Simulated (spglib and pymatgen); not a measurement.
The cell below is in an arbitrary setting: basis, origin, orientation and order of atoms are not standard.

```
CELL_PARAMETERS angstrom
      3.29044    -0.92149    -1.71396
      9.75330    -0.11405    18.78560
      6.98067   -11.02128    10.80054
ATOMIC_POSITIONS crystal
  In 0.56454 0.72953 0.77714
  In 0.42674 0.22953 0.27714
  In 0.07054 0.22953 0.77714
  In 0.20834 0.72953 0.27714
  S  0.43904 0.84533 0.90494
  S  0.34304 0.12153 0.50224
  S  0.38974 0.53503 0.95154
  S  0.73854 0.92403 0.60274
  S  0.42764 0.34533 0.41774
  S  0.16144 0.55033 0.17314
  S  0.38874 0.62593 0.47554
  S  0.70884 0.11373 0.13654
  S  0.95344 0.90873 0.38114
  S  0.04004 0.40873 0.81474
  S  0.78554 0.83313 0.07874
  S  0.65714 0.20863 0.69144
  S  0.19114 0.75043 0.64964
  S  0.05784 0.83753 0.28624
  S  0.48574 0.25043 0.86284
  S  0.79324 0.33753 0.05204
  S  0.11524 0.05033 0.73954
  S  0.05674 0.33313 0.26834
  S  0.85634 0.03503 0.99174
  S  0.28554 0.42403 0.56254
  S  0.69464 0.61373 0.64934
  S  0.03914 0.12593 0.28594
  S  0.93614 0.70863 0.90464
  S  0.07604 0.62153 0.26804
  Tm 0.69514 0.48313 0.13484
  Tm 0.11194 0.92003 0.73044
  Tm 0.75234 0.69373 0.08884
  Tm 0.90414 0.42003 0.44284
  Tm 0.23554 0.03903 0.11144
  Tm 0.01854 0.53903 0.82384
  Tm 0.44714 0.98313 0.91224
  Tm 0.33094 0.26533 0.01724
  Tm 0.81114 0.19373 0.53704
  Tm 0.37574 0.76533 0.46544
  Tm 0.41054 0.97593 0.41944
  Tm 0.71734 0.47593 0.64204
```

**Question.** Determine the space group and list the independent atoms.

**Answer.** Orthorhombic, point group 222, Pearson symbol oP40; the primitive cell holds 40 atoms. Sites, in one of the equivalent choices of origin:

Space group P2₁2₁2 (No. 18); a = 13.259 Å, b = 16.500 Å, c = 3.823 Å, α = β = γ = 90.00°

| atom | site | symmetry | x | y | z |
|---|---|---|---|---|---|
| Tm | 4c | 1 | 0.0358 | 0.7759 | 0.2535 |
| Tm | 4c | 1 | 0.2536 | 0.1113 | 0.7353 |
| Tm | 4c | 1 | 0.1905 | 0.3562 | 0.2523 |
| In | 2b | ..2 | 0.5000 | 0.0000 | 0.2470 |
| In | 2a | ..2 | 0.0000 | 0.0000 | 0.6092 |
| S | 4c | 1 | 0.1036 | 0.0948 | 0.2304 |
| S | 4c | 1 | 0.6945 | 0.0201 | 0.2466 |
| S | 4c | 1 | 0.3920 | 0.3829 | 0.2494 |
| S | 4c | 1 | 0.3208 | 0.2168 | 0.2399 |
| S | 4c | 1 | 0.6158 | 0.2436 | 0.2493 |
| S | 4c | 1 | 0.0209 | 0.6066 | 0.2539 |

Structure: Materials Project mp-1203475, relaxed with DFT. Worked out with spglib and pymatgen to 0.01 Å.
